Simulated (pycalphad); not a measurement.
An equivalent pycalphad script:

```python
from pycalphad import Database, equilibrium, calculate, variables as v
import numpy as np
db = Database('COST507.tdb')
comps = ['FE', 'CU', 'VA']
phases = ['BCC_A2', 'FCC_A1', 'LIQUID']
eq = equilibrium(db, comps, phases, {v.X('CU'): 0.0014, v.T: np.arange(1950, 499, -50), v.P: 101325, v.N: 1}, output=['HM', 'SM'])
```

Source of the numbers: pycalphad with the COST 507 light-alloy database (1999); pressure 1 atm. The database dates from 1999; later assessments differ in places, in temperatures and in the compounds included. Amounts are mole fractions of atoms. Diffusion is slow at the low end, where real alloys seldom reach equilibrium.

Results at three of the temperatures:

```
T = 1700.00 K, P = 101325 Pa, N = 1 mol of atoms
G = -98237 J/mol, H = 54161 J/mol, S = 89.65 J/(mol K)  (SER reference)
chemical potentials (J/mol): Fe -98156, Cu -156346
phase             fraction      x(Fe)      x(Cu)
BCC_A2              1.0000     0.9986     0.0014
```

```
T = 1400.00 K, P = 101325 Pa, N = 1 mol of atoms
G = -72546 J/mol, H = 42131 J/mol, S = 81.91 J/(mol K)  (SER reference)
chemical potentials (J/mol): Fe -72485, Cu -116310
phase             fraction      x(Fe)      x(Cu)
FCC_A1              1.0000     0.9986     0.0014
```

```
T = 700.00 K, P = 101325 Pa, N = 1 mol of atoms
G = -24474 J/mol, H = 11893 J/mol, S = 51.95 J/(mol K)  (SER reference)
chemical potentials (J/mol): Fe -24468, Cu -28188
phase             fraction      x(Fe)      x(Cu)
BCC_A2              0.9989     0.9997   0.000334
FCC_A1              0.0011   0.000206     0.9998
```

Changes of the phase set, refined by bisection:

```csv
T (K),phases above,phases below
1810.5,LIQUID,BCC_A2 + LIQUID
1810.4,BCC_A2 + LIQUID,BCC_A2
1670.1,BCC_A2,BCC_A2 + FCC_A1
1669.9,BCC_A2 + FCC_A1,FCC_A1
1180.3,FCC_A1,BCC_A2 + FCC_A1
1178.5,BCC_A2 + FCC_A1,BCC_A2
827.9,BCC_A2,BCC_A2 + FCC_A1
```

FCC_A1 is fcc; BCC_A2 is bcc.
